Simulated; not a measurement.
# Random alloy of the zinc-blende GaP-InP line, x = 0.75 (64 atoms): relaxation and levels of theory

Which bonds does the relaxation leave, and how do the Kohn-Sham gap, forces and pressure change with k-mesh and functional?

Calculated with an electronic-structure code: Kohn-Sham DFT, PBE, PAW (set soft_2), plane waves; cutoff 420 eV, Γ point, fermi-dirac smearing of 0.025 eV.

**The cell**

The cell holds 64 atoms: 8 Ga, 32 P and 24 In. Its edges and angles: a = 11.695 Å, b = 11.695 Å, c = 11.695 Å, α = 90.0°, β = 90.0°, γ = 90.0°. It derives from GaP (zinc-blende GaP-InP) and InP, repeated 2×2×2. Zinc-blende GaP-InP: 64 atoms, 24 of 32 Ga sites given to In at random, cell and internal coordinates interpolated linearly between the end members (Vegard's rule); not relaxed, displaced by a Gaussian of 0.02 Å. Lattice constants are starting values near those of PBE.

Cell and atoms were relaxed with PBE. The walk converged after 4 steps by the program's count, with a largest force component of 0.00705 eV/Å; it began at an r.m.s. force component of 0.47 eV/Å. The edges went from 11.695, 11.695, 11.695 to 11.705, 11.692, 11.687 Å, and the volume from 24.993 to 24.991 Å³ an atom (-0.0 %).

The input of the reference single point:

```yaml
crystal:
  lattice:
    - [11.70451, -0.00095, -0.0001]
    - [-0.00095, 11.69248, -0.00221]
    - [-0.0001, -0.00221, 11.68711]
  atoms:
    - { symbol: Ga, position: [0.0063, 0.00136, 0.99961] }
    - { symbol: P, position: [0.12825, 0.12652, 0.11038] }
    - { symbol: In, position: [0.00301, 0.24562, 0.24789] }
    - { symbol: P, position: [0.12743, 0.37472, 0.37355] }
    [... 58 atom lines left out ...]
    - { symbol: In, position: [0.75236, 0.75265, 0.49444] }
    - { symbol: P, position: [0.88239, 0.8802, 0.61749] }
kpoints:
  mp_grid: { grid: [1, 1, 1] }
hamiltonian:
  xc: pbe
scf:
  occupations: { method: fermi_dirac, width: 0.025 }
output:
  forces: true
  stress: true
  populations: true
  dos:
    method: { smearing: { sigma: 0.08 } }
    de: 0.05
    projected: { site_lists: { Ga: [Ga], In: [In], P: [P] } }
  eigenvalues: true
  write_density: true
  write_potential: true
  volumetric_format: npy
```

**Bonds after relaxation**

Bonds by pair of elements; cutoffs follow the first minimum of g(r), held within bounds set by covalent radii, and pairs that aren't listed don't count as bonded:

| pair A-B | cutoff (Å) | bonds | mean length (Å) | spread (Å) | shortest (Å) | B about A | A about B |
| --- | --- | --- | --- | --- | --- | --- | --- |
| P-In | 2.98 | 96 | 2.57 | 0.014 | 2.54 | 3 | 4 |
| P-Ga | 2.88 | 32 | 2.42 | 0.015 | 2.39 | 1 | 4 |

How many atoms have how many bonded neighbours:

| element | mean | 4 |
| --- | --- | --- |
| Ga | 4 | 8 |
| In | 4 | 24 |
| P | 4 | 32 |

**Levels of theory**

Single points at the relaxed geometry:

| functional | k-mesh | Kohn-Sham gap (eV) | pressure (GPa) | r.m.s. force component (eV/Å) | SCF cycles | time |
| --- | --- | --- | --- | --- | --- | --- |
| PBE | 1×1×1 | 0.596 | 0.00 | 0.002 | 8 | 24 s |
| PBE | 2×2×2 | 0.612 | -0.11 | 0.007 | 8 | 4.4 min |
| HSE06 | 1×1×1 | 1.438 | -1.87 | 0.020 | 24 | 7.8 min |
| r2SCAN | 1×1×1 | 1.038 | -1.83 | 0.010 | 8 | 58 s |
| PBEsol | 1×1×1 | 0.504 | -2.59 | 0.006 | 8 | 23 s |

The gap is that between the highest filled and lowest empty Kohn-Sham level on the run's k-points. Cutoffs: 420 eV for PBE, HSE06 and PBEsol; 500 eV for r2SCAN. Times come from shared hosts and are rough.

**Findings**

The Kohn-Sham gap is 0.60 eV with PBE on the 1×1×1 mesh and 0.61 eV on 2×2×2. On the 1×1×1 mesh HSE06 changes the gap by +0.84 eV against PBE. Carrying that shift over to the 2×2×2 mesh gives 0.61 + 0.84 = 1.45 eV, an estimate that takes the shift to be alike at all k-points. On the reference's mesh the gap changes with r2SCAN by +0.44 eV and PBEsol by -0.09 eV. Against the reference the pressure changes with HSE06 by -1.9 GPa, r2SCAN by -1.8 GPa and PBEsol by -2.6 GPa; a negative change means a smaller volume than PBE would take. The denser mesh moves the energy by -61.9 meV/atom and the pressure by -0.11 GPa, so the reference mesh, on which the relaxation ran, isn't converged.

Limits: All single points share the geometry relaxed with PBE. One random arrangement of the atoms on their sites. In some runs the program notes that it cut back its work space to fit the memory limit, the exchange threshold is loose for the stress and the SCF threshold is loose for the stress.

Wall times in the study that this comes from, which may hold more runs than are used here (In3GaP4, 64 atoms), all on 4 threads of Arm Neoverse V2, shared host:

| run | level | k-mesh | cutoff | wall time |
| --- | --- | --- | --- | --- |
| SCF | PBE | 1×1×1 | 420 eV | 12 s |
| cell relaxation | PBE | 1×1×1 | 420 eV | 63 s |
| SCF and DOS | PBE | 1×1×1 | 420 eV | 24 s |
| SCF and DOS | PBE | 2×2×2 | 420 eV | 4.4 min |
| SCF and DOS | HSE06 | 1×1×1 | 420 eV | 7.8 min |
| SCF and DOS | r2SCAN | 1×1×1 | 500 eV | 58 s |
| SCF and DOS | PBEsol | 1×1×1 | 420 eV | 23 s |

[Logs are printed without paths, hosts, clocks, repeated set-up lines and the standing remarks that a program may print on its own settings, such as how far it seeks lower states.]

[Hosts, paths, dates, database ids (printed as entryN), source tags and the programs' standing remarks are cut or masked in the printed files.]
